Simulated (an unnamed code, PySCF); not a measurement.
The unnamed-code input:
Input for the unnamed code:
```yaml
crystal:
  periodic: [false, false, false]
  atoms:
    - {symbol: C, position_ang: [-2.78045275, 0.04305073, -0.02230779]}
    - {symbol: C, position_ang: [-1.43446936, 0.02221040, -0.01150886]}
    - {symbol: C, position_ang: [-0.69142123, -1.12919981, 0.45459980]}
    - {symbol: C, position_ang: [0.64875149, -1.14995017, 0.46535211]}
    - {symbol: C, position_ang: [1.43446936, -0.02221040, 0.01150886]}
    - {symbol: C, position_ang: [2.78045275, -0.04305073, 0.02230779]}
    - {symbol: C, position_ang: [0.69142123, 1.12919981, -0.45459980]}
    - {symbol: C, position_ang: [-0.64875149, 1.14995017, -0.46535211]}
    - {symbol: H, position_ang: [-3.36033028, -0.79828724, 0.31628819]}
    - {symbol: H, position_ang: [-3.32850064, 0.90185278, -0.36995321]}
    - {symbol: H, position_ang: [-1.26177444, -1.98121579, 0.79752308]}
    - {symbol: H, position_ang: [1.18688088, -2.01912919, 0.81716883]}
    - {symbol: H, position_ang: [3.36033028, 0.79828724, -0.31628819]}
    - {symbol: H, position_ang: [3.32850064, -0.90185278, 0.36995321]}
    - {symbol: H, position_ang: [1.26177444, 1.98121579, -0.79752308]}
    - {symbol: H, position_ang: [-1.18688088, 2.01912919, -0.81716883]}
basis:
  gaussian:
    orbitals: STO-3G
hamiltonian:
  xc: pbe0
accuracy: high
```

### Question
Convert this to an input for PySCF.

### Answer
Several could match; the one computed here: 
```python
from pyscf import gto, scf, dft

mol = gto.M(
    atom='''
C    -2.78045275    0.04305073   -0.02230779
C    -1.43446936    0.02221040   -0.01150886
C    -0.69142123   -1.12919981    0.45459980
C     0.64875149   -1.14995017    0.46535211
C     1.43446936   -0.02221040    0.01150886
C     2.78045275   -0.04305073    0.02230779
C     0.69142123    1.12919981   -0.45459980
C    -0.64875149    1.14995017   -0.46535211
H    -3.36033028   -0.79828724    0.31628819
H    -3.32850064    0.90185278   -0.36995321
H    -1.26177444   -1.98121579    0.79752308
H     1.18688088   -2.01912919    0.81716883
H     3.36033028    0.79828724   -0.31628819
H     3.32850064   -0.90185278    0.36995321
H     1.26177444    1.98121579   -0.79752308
H    -1.18688088    2.01912919   -0.81716883
''',
    basis='sto-3g',
    verbose=4,
)

mf = dft.RKS(mol)
mf.xc = 'pbe0'
mf.grids.atom_grid = (99, 590)
mf.grids.prune = None
mf.kernel()
```

Both were run: the unnamed code gave -305.481757 Eh and PySCF -305.481757 Eh, 0.000 mEh apart.
